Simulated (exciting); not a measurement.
## Core excitons at the Sc K edge of KScS2

Wanted: the near-edge spectrum and the bound core excitons at the Sc K edge of KScS2.

Calculated with exciting sodium; X-ray absorption, core-level Bethe-Salpeter equation, exchange and statically screened direct term, Tamm-Dancoff, all-electron LAPW+lo LDA.

## (1) Set-up

Symmetry: R-3m, No. 166, trigonal system. Conventional cell: a = 3.811 Å, b = 3.811 Å, c = 21.719 Å, α = 90.00°, β = 90.00°, γ = 120.00°. Nearest to Sc lie 6 S at 2.61 Å. Nearest to K lie 6 S at 3.13 Å. S has 3 Sc at 2.61 Å and 3 K at 3.13 Å nearest. Farther neighbours and most contacts between anions are not listed.

Structure file:

```xyz
4
Lattice="1.9053 1.1000 7.2397 -1.9053 1.1000 7.2397 0.0000 -2.2001 7.2397" Properties=species:S:1:pos:R:3 pbc="T T T"
Sc    0.0000    0.0000   10.8595
K     0.0000    0.0000    0.0000
S     0.0000    0.0000   16.6991
S     0.0000    0.0000    5.0199
```

Differences between curves are given as r.m.s. difference over r.m.s. height.

## (2) Ground state

The species files are the program's own, with muffin-tin radii set in the input.

input.xml

```
<input>
  <title>KScS2</title>
  <structure speciespath="." autormt="false" epslat="1.0e-5">
    <crystal>
      <basevect>3.6004951846 2.0787468641 13.6809872311</basevect>
      <basevect>-3.6004951846 2.0787468641 13.6809872311</basevect>
      <basevect>0.0000000000 -4.1574937281 13.6809872311</basevect>
    </crystal>
    <species speciesfile="Sc.xml" rmt="2.300">
      <atom coord="0.5000000000 0.5000000000 0.5000000000"/>
    </species>
    <species speciesfile="K.xml" rmt="2.464">
      <atom coord="0.0000000000 0.0000000000 0.0000000000"/>
    </species>
    <species speciesfile="S.xml" rmt="2.300">
      <atom coord="0.7688700000 0.7688700000 0.7688700000"/>
      <atom coord="0.2311300000 0.2311300000 0.2311300000"/>
    </species>
  </structure>
  <groundstate do="fromscratch" xctype="LDA_PW" ngridk="3 3 3" rgkmax="7" gmaxvr="14" nempty="8" swidth="0.001" maxscl="100" epsengy="1e-5"/>
</input>
```

Command:

```sh
$ OMP_NUM_THREADS=1 mpirun -n 4 exciting
```

Numbers of over 12 decimals in the logs are rounded to 6 here.

The log of the run:

```text
EXCITING SODIUM started
********************************************************************************
* Ground-state run starting from atomic densities                              *
********************************************************************************
+ Starting initialization                                                      +
[... lattice and species ...]
 Spin treatment                             :    spin-unpolarised
 Number of Bravais lattice symmetries       :      12
[...]
+ Self-consistent loop stopped                                                 +
 STATE.OUT is written
********************************************************************************
* Groundstate module stopped                                                   *
********************************************************************************
 Total time spent (seconds)                 :        21.91
- CAUTION! Warnings have been written in file WARNING.OUT !                    -
| EXCITING SODIUM stopped                                                      =
[key lines of the parts left out:]
Total energy                               :     -2159.39010296
Fermi energy                               :         0.14647193
```

Run time: 22 s. Hardware: 4 MPI ranks of Arm Neoverse V1, shared host.

The warnings file holds hints only, no warning.

The mesh shows a gap of 1.72 eV. Core levels (Dirac, from the valence top):

```
atom  level  energy (eV)
  Sc  1s1/2      -4378.4
  Sc  2s1/2       -467.0
  Sc  2p1/2       -385.1
  Sc  2p3/2       -380.5
```

## (3) A richer basis for the empty states

Each species file gets more local orbitals, built from u and its energy derivative at 0.15 Ha and u at 0.9 Ha.

input.xml is that of step 2.

SPECIES.xml, added lines

```
<lo l="L">  <!-- L = 0, 1, 2 -->
  <wf matchingOrder="0" trialEnergy="0.1500" searchE="false"/>
  <wf matchingOrder="1" trialEnergy="0.1500" searchE="false"/>
  <wf matchingOrder="0" trialEnergy="0.9000" searchE="false"/>
</lo>
```

Command:

```sh
$ OMP_NUM_THREADS=1 mpirun -n 4 exciting
```

The log of the run:

```text
EXCITING SODIUM started
********************************************************************************
* Ground-state run starting from atomic densities                              *
********************************************************************************
+ Starting initialization                                                      +
[... lattice and species ...]
 Spin treatment                             :    spin-unpolarised
 Number of Bravais lattice symmetries       :      12
[...]
+ Self-consistent loop stopped                                                 +
 STATE.OUT is written
********************************************************************************
* Groundstate module stopped                                                   *
********************************************************************************
 Total time spent (seconds)                 :        24.06
- CAUTION! Warnings have been written in file WARNING.OUT !                    -
| EXCITING SODIUM stopped                                                      =
[key lines of the parts left out:]
Total energy                               :     -2159.39131795
Fermi energy                               :         0.14680484
```

It took 26 s on 4 MPI ranks.

Against the first ground state the total energy moves by -8 meV an atom and the gap by 0.00 eV.

## (4) Screening, kernels and BSE for Sc atom 1

The absorber has 6 S at 2.61 Å (octahedral, site symmetry -3m).

input.xml: that of step 3 with these lines changed.

```diff
@@ -19,3 +19,20 @@
   </structure>
-  <groundstate do="fromscratch" xctype="LDA_PW" ngridk="3 3 3" rgkmax="7" gmaxvr="14" nempty="8" swidth="0.001" maxscl="100" epsengy="1e-5"/>
+  <groundstate do="skip" xctype="LDA_PW" ngridk="3 3 3" rgkmax="7" gmaxvr="14" nempty="8" swidth="0.001" maxscl="100" epsengy="1e-5"/>
+  <xs xstype="BSE" ngridk="3 3 3" ngridq="3 3 3" vkloff="0.097 0.273 0.493" rgkmax="7" nempty="46" gqmax="3" lmaxapwwf="5" lmaxemat="2" broad="0.01654" tevout="true">
+    <energywindow intv="160.527 162.144" points="439"/>
+    <screening screentype="full" nempty="70"/>
+    <BSE xas="true" xasspecies="1" xasatom="1" xasedge="K" bsetype="singlet" nstlxas="1 42"/>
+    <qpointset>
+      <qpoint>0 0 0</qpoint>
+    </qpointset>
+    <plan>
+      <doonly task="xsgeneigvec"/>
+      <doonly task="writepmatxs"/>
+      <doonly task="scrgeneigvec"/>
+      <doonly task="scrwritepmat"/>
+      <doonly task="screen"/>
+      <doonly task="scrcoulint"/>
+      <doonly task="exccoulint"/>
+    </plan>
+  </xs>
 </input>
```

input.xml for the last start (plan only)

```
  <plan>
    <doonly task="bse"/>
  </plan>
```

Command:

```sh
$ OMP_NUM_THREADS=1 mpirun -n 4 exciting
$ OMP_NUM_THREADS=4 exciting
```

The log of the run:

```text
| EXCITING SODIUM started for task xsgeneigvec ( 301)                          =
One-shot GS runs for BSE calculations
One-shot GS runs for k+qmt/2 grids
Info(xsgeneigvec): Generating eigenvectors for Q-point      1
Info(xsgeneigvec): Generation of eigenvectors finished
| EXCITING SODIUM started for task writepmatxs ( 320)                          =
Info(writepmatxs): Momentum matrix elements finished
| EXCITING SODIUM started for task scrgeneigvec ( 401)                         =
One-shot GS runs for BSE calculations
One-shot GS runs for k+qmt/2 grids
[...]
Info(setup_bse_block): Setting up RR part of hamiltonian
Info(setup_bse_block): Singlet spin state
Info(bse): Diagonalizing RR Hamiltonian (TDA)
Info(bse): Invoking Lapack routine ZHEEVR
      2268 eigen solutions found in the interval:
         i1=       1 i2=    2268
Info(bse): Writing excition energies and oscillator strengths to text file.
Info(makespectrum_dist): Making spectrum using formula for coupling with time reversed AR basis.
Info(makespectrum_dist): Using formalism for vanishing momentum transfer.
Info(writederived): Writing quantities derived from the macroscopic dielectric function.
Info(bselauncher): Spectrum finished for iqmt=  1
Info(bselauncher): All done for BSE type singlet
```

The job ended after 13 min (4 MPI ranks).

Wall time by task: xsgeneigvec 5.1 s, writepmatxs 5.6 s, scrgeneigvec 3.7 s, scrwritepmat 3.3 s, screen 1.8 min, scrcoulint 4.2 min, exccoulint 6.9 min, bse 7.4 s.

The Sc K spectrum of Sc atom 1 (energy from the Kohn–Sham onset, core level to the lowest empty state found on the meshes used, 4380.11 eV; the shifted mesh sets it, since it comes nearer the band minimum than the ground-state mesh; Im ε scaled to the maximum of the singlet run; cut below the end of the band set):

```csv
E (eV),isotropic,ε ⊥ c,ε ∥ c
-2.0,0.02,0.02,0.02
-1.5,0.03,0.03,0.02
-1.0,0.03,0.04,0.03
-0.5,0.06,0.07,0.03
0.0,0.07,0.09,0.04
0.5,0.08,0.10,0.05
1.0,0.09,0.09,0.08
1.5,0.12,0.11,0.12
2.0,0.15,0.15,0.15
2.5,0.20,0.21,0.20
3.0,0.33,0.33,0.33
3.5,0.50,0.47,0.57
4.0,0.47,0.46,0.48
4.5,0.68,0.69,0.65
5.0,0.90,0.92,0.87
5.5,1.00,0.97,1.06
6.0,0.89,0.82,1.03
6.5,0.79,0.72,0.91
7.0,0.84,0.80,0.91
7.5,0.83,0.81,0.88
8.0,0.73,0.69,0.79
8.5,0.60,0.59,0.63
9.0,0.50,0.53,0.46
9.5,0.43,0.45,0.39
10.0,0.42,0.46,0.35
10.5,0.48,0.52,0.39
11.0,0.59,0.63,0.53
11.5,0.67,0.72,0.56
12.0,0.65,0.69,0.56
12.5,0.71,0.77,0.58
13.0,0.73,0.76,0.67
13.5,0.61,0.57,0.68
14.0,0.60,0.55,0.69
14.5,0.54,0.46,0.72
15.0,0.58,0.49,0.77
15.5,0.61,0.58,0.67
16.0,0.62,0.63,0.61
16.5,0.60,0.60,0.62
17.0,0.52,0.51,0.54
17.5,0.54,0.56,0.51
18.0,0.59,0.62,0.52
18.5,0.55,0.60,0.44
19.0,0.55,0.60,0.44
19.5,0.52,0.53,0.50
20.0,0.56,0.55,0.58
20.5,0.62,0.65,0.57
21.0,0.66,0.70,0.58
```

Maxima (height): 3.5 eV (0.50), 5.5 eV (1.00), 7.3 eV (0.86), 11.6 eV (0.67), 12.8 eV (0.76), 15.8 eV (0.62) and 17.9 eV (0.59).

The Hamiltonian has 2268 rows. The lowest groups of eigenvalues and the brightest ones, on the scale above. Core spinors bring spin-forbidden partners, so dark means forbidden by spin or by symmetry, and the shifted mesh splits states that symmetry would keep together:

| energy (eV) | states within 10 meV | relative strength |
| --- | --- | --- |
| -3.926 | 2 | 2.2e-4 |
| -3.899 | 2 | 0.0014 |
| -3.861 | 2 | dark |
| -2.511 | 2 | 0.0015 |
| -2.465 | 2 | 2.1e-4 |
| -0.645 | 2 | 0.011 |
| -0.280 | 2 | 0.090 |
| 3.388 | 2 | 0.57 |
| 4.762 | 2 | 0.75 |
| 5.630 | 4 | 1.00 |
| 7.227 | 4 | 0.60 |
| 11.589 | 2 | 0.70 |
| 12.792 | 4 | 0.86 |
| 16.570 | 4 | 0.61 |

## (5) Independent particles

input.xml: that of step 4 with these lines changed.

```diff
@@ -23,3 +23,3 @@
     <screening screentype="full" nempty="70"/>
-    <BSE xas="true" xasspecies="1" xasatom="1" xasedge="K" bsetype="singlet" nstlxas="1 42"/>
+    <BSE xas="true" xasspecies="1" xasatom="1" xasedge="K" bsetype="IP" nstlxas="1 42"/>
     <qpointset>
@@ -28,9 +28,3 @@
     <plan>
-      <doonly task="xsgeneigvec"/>
-      <doonly task="writepmatxs"/>
-      <doonly task="scrgeneigvec"/>
-      <doonly task="scrwritepmat"/>
-      <doonly task="screen"/>
-      <doonly task="scrcoulint"/>
-      <doonly task="exccoulint"/>
+      <doonly task="bse"/>
     </plan>
```

Command:

```sh
$ OMP_NUM_THREADS=4 exciting
```

The log of the run:

```text
| EXCITING SODIUM started for task bse ( 445)                                  =
Info(bselauncher): Init time:    0.839324
Info(bselauncher): Setting up and diagonalizing BSE Hamiltonian.
Info(bselauncher): Using momentum transfer vectors from list :   1 to  1
Info(bselauncher): Distributing qmt-points over   1 processes.
Info(bselauncher): BSE type: IP
Info(bselauncher): Momentum transfer list index: iqmt=  1
Info(bselauncher): Momentum transfer: vqmtl=   0.000   0.000   0.000
Info(bse): Inspecting occupations...
Info(setranges_modxs): Number of non-reduced k-points:       27
[...]
highest unoccupied state:  58
  Opening gap with a scissor of:      0.000/H      0.000/eV
Info(select_transitions): Number of participating transitions:    2268
Info(bse): Selecting transitions...
Info(bse):bsegap (eV):  4380.106584
Info(bse): IP requested, nothing much to do
Info(bse): Writing excition energies and oscillator strengths to text file.
Info(makespectrum_dist): Making spectrum using formula for coupling with time reversed AR basis.
Info(makespectrum_dist): Using formalism for vanishing momentum transfer.
Info(writederived): Writing quantities derived from the macroscopic dielectric function.
Info(bselauncher): Spectrum finished for iqmt=  1
Info(bselauncher): All done for BSE type IP
```

It took 1.5 s on 4 threads.

Maxima (height): 6.5 eV (0.75), 8.5 eV (0.89), 13.5 eV (0.73), 17.1 eV (0.67) and 19.5 eV (0.63); 1 lower ones aren't listed. Against the singlet run the r.m.s. difference is 31 %. Moving the earlier curve by +1.3 eV leaves 14 %. The highest maximum lies at 8.5 eV (0.89), against 5.5 eV (1.00).

## (6) Exchange alone

input.xml: that of step 5 with these lines changed.

```diff
@@ -23,3 +23,3 @@
     <screening screentype="full" nempty="70"/>
-    <BSE xas="true" xasspecies="1" xasatom="1" xasedge="K" bsetype="IP" nstlxas="1 42"/>
+    <BSE xas="true" xasspecies="1" xasatom="1" xasedge="K" bsetype="RPA" nstlxas="1 42"/>
     <qpointset>
```

Command:

```sh
$ OMP_NUM_THREADS=4 exciting
```

The log of the run:

```text
| EXCITING SODIUM started for task bse ( 445)                                  =
Info(bselauncher): Init time:    0.837497
Info(bselauncher): Setting up and diagonalizing BSE Hamiltonian.
Info(bselauncher): Using momentum transfer vectors from list :   1 to  1
Info(bselauncher): Distributing qmt-points over   1 processes.
Info(bselauncher): BSE type: RPA
Info(bselauncher): Momentum transfer list index: iqmt=  1
Info(bselauncher): Momentum transfer: vqmtl=   0.000   0.000   0.000
Info(bse): Inspecting occupations...
Info(setranges_modxs): Number of non-reduced k-points:       27
[...]
Info(setup_bse_block): Setting up RR part of hamiltonian
Info(setup_bse_block): Using RPA approximation
Info(bse): Diagonalizing RR Hamiltonian (TDA)
Info(bse): Invoking Lapack routine ZHEEVR
      2268 eigen solutions found in the interval:
         i1=       1 i2=    2268
Info(bse): Writing excition energies and oscillator strengths to text file.
Info(makespectrum_dist): Making spectrum using formula for coupling with time reversed AR basis.
Info(makespectrum_dist): Using formalism for vanishing momentum transfer.
Info(writederived): Writing quantities derived from the macroscopic dielectric function.
Info(bselauncher): Spectrum finished for iqmt=  1
Info(bselauncher): All done for BSE type RPA
```

The job ended after 9 s (4 threads).

Maxima (height): 6.5 eV (0.75), 8.5 eV (0.89), 13.5 eV (0.73), 17.1 eV (0.67) and 19.5 eV (0.63); 1 lower ones aren't listed. The spectrum is that of the independent-particle run within 1 %.

## (7) Direct term alone

input.xml: that of step 6 with these lines changed.

```diff
@@ -23,3 +23,3 @@
     <screening screentype="full" nempty="70"/>
-    <BSE xas="true" xasspecies="1" xasatom="1" xasedge="K" bsetype="RPA" nstlxas="1 42"/>
+    <BSE xas="true" xasspecies="1" xasatom="1" xasedge="K" bsetype="triplet" nstlxas="1 42"/>
     <qpointset>
```

Command:

```sh
$ OMP_NUM_THREADS=4 exciting
```

The log of the run:

```text
| EXCITING SODIUM started for task bse ( 445)                                  =
Info(bselauncher): Init time:    0.841739
Info(bselauncher): Setting up and diagonalizing BSE Hamiltonian.
Info(bselauncher): Using momentum transfer vectors from list :   1 to  1
Info(bselauncher): Distributing qmt-points over   1 processes.
Info(bselauncher): BSE type: triplet
Info(bselauncher): Momentum transfer list index: iqmt=  1
Info(bselauncher): Momentum transfer: vqmtl=   0.000   0.000   0.000
Info(bse): Inspecting occupations...
[...]
Info(setup_bse_block): Setting up RR part of hamiltonian
Info(setup_bse_block): Triplet spin state
Info(bse): Diagonalizing RR Hamiltonian (TDA)
Info(bse): Invoking Lapack routine ZHEEVR
      2268 eigen solutions found in the interval:
         i1=       1 i2=    2268
Info(bse): Writing excition energies and oscillator strengths to text file.
Info(makespectrum_dist): Making spectrum using formula for coupling with time reversed AR basis.
Info(makespectrum_dist): Using formalism for vanishing momentum transfer.
Info(writederived): Writing quantities derived from the macroscopic dielectric function.
Info(bselauncher): Spectrum finished for iqmt=  1
Info(bselauncher): All done for BSE type triplet
```

The job ended after 9 s (4 threads).

Maxima (height): 5.5 eV (1.00), 7.3 eV (0.86), 11.6 eV (0.67), 12.8 eV (0.76) and 15.8 eV (0.62); 2 lower ones aren't listed. The spectrum is that of the singlet run within 1 %.

(Continued in part 2 of 2.)

[Banner, clock and machine lines of the logs are left out without a mark of their own.]

[Logs are printed without paths, hosts, clocks, repeated set-up lines and the standing remarks that a program may print on its own settings, such as how far it seeks lower states.]

[Hosts, paths, dates, database ids (printed as entryN), source tags and the programs' standing remarks are cut or masked in the printed files.]
